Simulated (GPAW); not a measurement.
# Work function of 1T-PdSeTe monolayer at several levels, part 2 of 2

How far do functional and basis move the work function of 1T-PdSeTe monolayer? Where a layer proves gapped, the work function hangs on where the smearing puts the Fermi level, and the band edges take its place.

GPAW 26.7.0; GPAW, PAW setups; layer in a repeated cell with vacuum, relaxation of atoms and in-plane cell (the session's first sound run).

So far, upper work function (eV): step 3 (the slab's potential, PBE, GPAW) 5.27; step 4 (self-consistent run: xc = "LDA") 5.52; step 5 (self-consistent run: xc = "RPBE") 5.17; step 6 (self-consistent run: xc = "vdW-DF2", GPAW, PAW setups, GPAW) 5.67; step 7 (OptPBE vdW: xc = "optPBE-vdW", GPAW, PAW setups, GPAW) 5.51.

## 8. Self-consistent run: xc = "revPBE"

Level of this step: GPAW, PAW setups; slab in vacuum (GPAW).

The same geometry under revPBE, to see how far the functional moves the levels against the vacuum.

The input, run.py:

```python
import json
import numpy as np
from ase import Atoms
from gpaw import GPAW, PW

slab = Atoms(
    ['Te', 'Pd', 'Se'],
    positions=[
        [1.94231, 1.12139, 8.00000],
        [0.00000, 0.00000, 9.40915],
        [-0.00000, 2.24279, 10.68769]],
    cell=[[3.88462, -0.0, 0.0], [-1.94231, 3.36418, 0.0], [0.0, 0.0, 18.6877]],
    pbc=[True, True, False])

slab.calc = GPAW(mode=PW(400), xc='revPBE', kpts={'size': (9, 9, 1), 'gamma': True},
                 occupations={'name': 'fermi-dirac', 'width': 0.05}, nbands='160%',
                 convergence={'density': 1e-05}, maxiter=200,
                 poissonsolver={'dipolelayer': 'xy'},
                 symmetry={'tolerance': 1e-3}, txt='slab.txt')
result = {}
energy = slab.get_potential_energy()
fermi = slab.calc.get_fermi_level()
v = slab.calc.get_electrostatic_potential().mean((0, 1)) - fermi
n = slab.calc.get_pseudo_density().mean((0, 1))
L = slab.cell[2, 2]
z = np.arange(len(v)) * L / len(v)
low, high = slab.positions[:, 2].min(), slab.positions[:, 2].max()
below, above = np.interp([low - 5.8, high + 5.8], z, v)
slopes = [np.interp(x, z, np.gradient(v, z)) for x in (low - 5.8, high + 5.8)]
eps = np.array([[slab.calc.get_eigenvalues(k, s) for k in range(len(slab.calc.get_ibz_k_points()))]
                for s in range(slab.calc.get_number_of_spins())]) - fermi
top, bottom = eps[eps < 0].max(), eps[eps > 0].min()
dipole = slab.get_dipole_moment()[2]
print(f'energy {energy:.4f} eV, Fermi level {fermi:.4f} eV, dipole {dipole:.5f} e A')
print(f'potential 5.8 A off the faces, from the Fermi level: lower {below:.4f} eV, upper {above:.4f} eV')
print(f'slope of the potential there: lower {slopes[0]:.5f}, upper {slopes[1]:.5f} eV/A')
print(f'nearest levels on the mesh: {top:.4f} and {bottom:.4f} eV')
print('magnetic moment', round(slab.get_magnetic_moment(), 3))
result.update(energy=energy, fermi=fermi, dipole=dipole, below=below, above=above, slopes=slopes, edges=[top, bottom],
              z=z.tolist(), v=v.tolist(), n=n.tolist(), positions=slab.positions.tolist(),
              forces=slab.get_forces(apply_constraint=False).tolist(), moments=slab.get_magnetic_moments().tolist())
json.dump(result, open('result.json', 'w'))
```

The run is started by

```console
> OMP_NUM_THREADS=1 OPENBLAS_NUM_THREADS=1 python run.py
```

Log:

```text
energy -10.1594 eV, Fermi level -1.3766 eV, dipole -0.05668 e A
potential 5.8 A off the faces, from the Fermi level: lower 4.3856 eV, upper 5.1675 eV
slope of the potential there: lower -0.00009, upper -0.00007 eV/A
nearest levels on the mesh: -0.2147 and 0.2710 eV
magnetic moment 0.0
```

Wall time 27 s (1 thread of Arm Neoverse V2, shared host); peak memory 0.2 GiB.

Numbers from this step:

```yaml
dipole_along_the_normal: -0.05668 e·Å
levels_nearest_the_fermi_level_on_the_mesh: -0.2147, 0.2710 eV from the Fermi level
upper_work_function: 5.167 eV
lower_work_function: 4.386 eV
upper_ionisation_energy: 5.382 eV
```

Electrostatic potential energy of an electron (without an applied field's), less the Fermi level, planar mean against z:

z (Å), electrostatic potential energy of an electron (without an applied field's), less the Fermi level, planar mean (eV) and a bar from the least value:
```
      0.0        4.8 #############################
      0.5        4.4 #############################
      1.0        4.4 #############################
      1.5        4.4 #############################
      2.0        4.4 #############################
      2.5        4.4 #############################
      3.0        4.4 #############################
      3.5        4.4 #############################
      4.0        4.4 #############################
      4.5        4.4 #############################
      5.0        4.4 #############################
      5.5        4.3 #############################
      6.0        4.1 #############################
      6.5        3.5 ############################
      7.0        0.9 ########################
      7.5       -7.3 #############
      8.0      -17.1 
      8.5       -9.4 ##########
      9.0       -8.1 ############
      9.5      -11.2 ########
     10.0       -6.3 ###############
     10.5      -12.3 #######
     11.0       -8.0 ############
     11.5        1.6 #########################
     12.0        4.3 #############################
     12.5        5.0 ##############################
     13.0        5.1 ##############################
     13.5        5.2 ##############################
     14.0        5.2 ##############################
     14.5        5.2 ##############################
     15.0        5.2 ##############################
     15.5        5.2 ##############################
     16.0        5.2 ##############################
     16.5        5.2 ##############################
     17.0        5.2 ##############################
     17.5        5.2 ##############################
     18.0        5.2 ##############################
     18.5        5.0 ##############################
```

The highest filled level lies 0.215 eV under the Fermi level, so the ionisation energy from the upper face is 5.167 + 0.215 = 5.382 eV, against 5.471 eV in the base run.

## 9. Real-space grid: mode = "fd"

A real-space grid is a second complete basis, so it checks the plane-wave result.

run.py, as its differences from that of step 8:

```diff
@@ -3,3 +3,3 @@
 from ase import Atoms
-from gpaw import GPAW, PW
+from gpaw import GPAW
 
@@ -14,3 +14,3 @@
 
-slab.calc = GPAW(mode=PW(400), xc='revPBE', kpts={'size': (9, 9, 1), 'gamma': True},
+slab.calc = GPAW(mode='fd', h=0.18, xc='PBE', kpts={'size': (9, 9, 1), 'gamma': True},
                  occupations={'name': 'fermi-dirac', 'width': 0.05}, nbands='160%',
```

Log:

```text
energy -11.2629 eV, Fermi level -4.8803 eV, dipole -0.05590 e A
potential 5.8 A off the faces, from the Fermi level: lower 4.4933 eV, upper 5.2672 eV
slope of the potential there: lower -0.00004, upper 0.00001 eV/A
nearest levels on the mesh: -0.2029 and 0.2575 eV
magnetic moment 0.0
```

Elapsed: 1.7 min, on 1 thread; peak memory 0.51 GiB.

This step gave:

* dipole along the normal: -0.05590 e·Å
* levels nearest the Fermi level on the mesh: -0.2029, 0.2575 eV from the Fermi level
* upper work function: 5.267 eV
* lower work function: 4.493 eV
* upper ionisation energy: 5.470 eV

Electrostatic potential energy of an electron (without an applied field's), less the Fermi level, planar mean against z:

| z (Å) | electrostatic potential energy of an electron (without an applied field's), less the Fermi level, planar mean (eV) |
| --- | --- |
| 0.0 | 4.88 |
| 0.5 | 4.49 |
| 1.0 | 4.49 |
| 1.5 | 4.49 |
| 2.0 | 4.49 |
| 2.5 | 4.49 |
| 3.0 | 4.49 |
| 3.5 | 4.49 |
| 4.0 | 4.49 |
| 4.5 | 4.49 |
| 5.0 | 4.48 |
| 5.5 | 4.43 |
| 6.0 | 4.25 |
| 6.5 | 3.58 |
| 7.0 | 1.05 |
| 7.5 | -7.24 |
| 8.0 | -17.0 |
| 8.5 | -9.32 |
| 9.0 | -8.03 |
| 9.5 | -11.1 |
| 10.0 | -6.20 |
| 10.5 | -12.2 |
| 11.0 | -7.90 |
| 11.5 | 1.69 |
| 12.0 | 4.42 |
| 12.5 | 5.07 |
| 13.0 | 5.22 |
| 13.5 | 5.25 |
| 14.0 | 5.26 |
| 14.5 | 5.27 |
| 15.0 | 5.27 |
| 15.5 | 5.27 |
| 16.0 | 5.27 |
| 16.5 | 5.27 |
| 17.0 | 5.27 |
| 17.5 | 5.27 |
| 18.0 | 5.27 |
| 18.5 | 5.27 |

The highest filled level lies 0.203 eV under the Fermi level, so the ionisation energy from the upper face is 5.267 + 0.203 = 5.470 eV, against 5.471 eV in the base run.

## 10. Atomic orbitals: mode = "lcao"

Atom-centred orbitals end a few angstrom from the surface, which tests how much the density's tail matters.

run.py, as its differences from that of step 9:

```diff
@@ -14,4 +14,4 @@
 
-slab.calc = GPAW(mode='fd', h=0.18, xc='PBE', kpts={'size': (9, 9, 1), 'gamma': True},
-                 occupations={'name': 'fermi-dirac', 'width': 0.05}, nbands='160%',
+slab.calc = GPAW(mode='lcao', basis='dzp', h=0.18, xc='PBE', kpts={'size': (9, 9, 1), 'gamma': True},
+                 occupations={'name': 'fermi-dirac', 'width': 0.05}, nbands='120%',
                  convergence={'density': 1e-05}, maxiter=200,
```

Log:

```text
energy -10.1401 eV, Fermi level -4.9080 eV, dipole -0.06116 e A
potential 5.8 A off the faces, from the Fermi level: lower 4.4846 eV, upper 5.3314 eV
slope of the potential there: lower 0.00000, upper 0.00000 eV/A
nearest levels on the mesh: -0.1706 and 0.2247 eV
magnetic moment 0.0
```

Wall time 59 s (1 thread); peak memory 0.32 GiB.

Numbers from this step:

```
dipole along the normal                    : -0.06116 e·Å
levels nearest the Fermi level on the mesh : -0.1706, 0.2247 eV from the Fermi level
upper work function                        : 5.331 eV
lower work function                        : 4.485 eV
```

Electrostatic potential energy of an electron (without an applied field's), less the Fermi level, planar mean against z:

z (Å), electrostatic potential energy of an electron (without an applied field's), less the Fermi level, planar mean (eV) and a bar from the least value:
```
        0        4.9 #############################
        1        4.5 #############################
        2        4.5 #############################
        3        4.5 #############################
        4        4.5 #############################
        5        4.5 #############################
        6        4.3 #############################
        7        1.0 ########################
        8      -17.1 
        9       -8.1 ############
       10       -6.1 ###############
       11       -7.8 ############
       12        4.5 #############################
       13        5.3 ##############################
       14        5.3 ##############################
       15        5.3 ##############################
       16        5.3 ##############################
       17        5.3 ##############################
       18        5.3 ##############################
```

The highest filled level lies 0.171 eV under the Fermi level, so the ionisation energy from the upper face is 5.331 + 0.171 = 5.502 eV, against 5.471 eV in the base run.

## 11. The ladder

Times are for 1 thread of Arm Neoverse V2, shared host. The series side by side:

| no. | run | upper work function (eV) | lower work function (eV) | time | memory (GiB) |
| --- | --- | --- | --- | --- | --- |
| 1 | pw | 5.267 | 4.491 | 27 s | 0.2 |
| 2 | LDA | 5.521 | 4.757 | 28 s | 0.19 |
| 3 | RPBE | 5.173 | 4.386 | 27 s | 0.2 |
| 4 | vdW DF2 | 5.674 | 4.874 | 33 s | 0.35 |
| 5 | optPBE vdW | 5.511 | 4.723 | 36 s | 0.35 |
| 6 | revPBE | 5.167 | 4.386 | 27 s | 0.2 |
| 7 | fd | 5.267 | 4.493 | 1.7 min | 0.51 |
| 8 | lcao | 5.331 | 4.485 | 59 s | 0.32 |

## 12. Side by side

Results and costs are gathered.

This step: comparison of work functions, dipole and cost (GPAW 26.7.0).

Ladder, by row:

| step | code | work function, upper (eV) | work function, lower (eV) | dipole (e Å) | wall time (s) | peak memory (GiB) | threads |
| --- | --- | --- | --- | --- | --- | --- | --- |
| pw | GPAW | 5.267 | 4.491 | -0.05622 | 27.2 | 0.2 | 1 |
| LDA | GPAW | 5.521 | 4.757 | -0.05539 | 27.63 | 0.19 | 1 |
| RPBE | GPAW | 5.173 | 4.386 | -0.05706 | 27.44 | 0.2 | 1 |
| vdW-DF2 | GPAW | 5.674 | 4.874 | -0.05803 | 32.59 | 0.35 | 1 |
| optPBE-vdW | GPAW | 5.511 | 4.723 | -0.05715 | 36.17 | 0.35 | 1 |
| revPBE | GPAW | 5.167 | 4.386 | -0.05668 | 27.34 | 0.2 | 1 |
| fd | GPAW | 5.267 | 4.493 | -0.0559 | 100.5 | 0.51 | 1 |
| lcao | GPAW | 5.331 | 4.485 | -0.06116 | 59.05 | 0.32 | 1 |

## 13. Summary of results

```
work function, upper and lower face (Fermi level placed in the gap by the smearing) : 5.267 and 4.491 eV
ionisation energy from the upper face (highest filled level on the mesh)            : 5.47 eV
electron affinity from the upper face (lowest empty Kohn-Sham level on the mesh)    : 5.01 eV
dipole along the normal                                                             : -0.0562 e Å
```

With plane waves and PBE the ionisation energy from the upper face is 5.47 eV and the Kohn-Sham electron affinity 5.01 eV. The two faces differ by 0.78 eV, the step that the slab's dipole makes (e p/(ε0 A) gives 0.78 eV), so the dipole layer is needed. The levels nearest the Fermi level on the mesh lie 0.462 eV apart, so the slab is gapped there: the smearing puts the Fermi level inside the gap, and from either face the ionisation energy is the work function plus 0.20 eV. Both are Kohn-Sham levels on the mesh, and semilocal gaps are too small, so the affinity tends to come out too large and the ionisation energy too small. Work functions of a gapped slab move with the place of the Fermi level in the gap; over the runs without a planted fault the highest filled level on the mesh lies 5.38 (revPBE) to 5.84 eV (vdW-DF2) under the upper vacuum level. With elements this heavy, spin-orbit coupling can move band edges by tenths of an eV. The relaxation of atoms and cell ran in a fully periodic cell without the dipole layer, so the atoms of this polar layer felt a small spurious field. The layer's cell and atoms come from the relaxation; spin-orbit coupling and temperature are left out.

[Logs are printed without paths, hosts, clocks, repeated set-up lines and the standing remarks that a program may print on its own settings, such as how far it seeks lower states.]

[Hosts, paths, dates, database ids (printed as entryN), source tags and the programs' standing remarks are cut or masked in the printed files.]
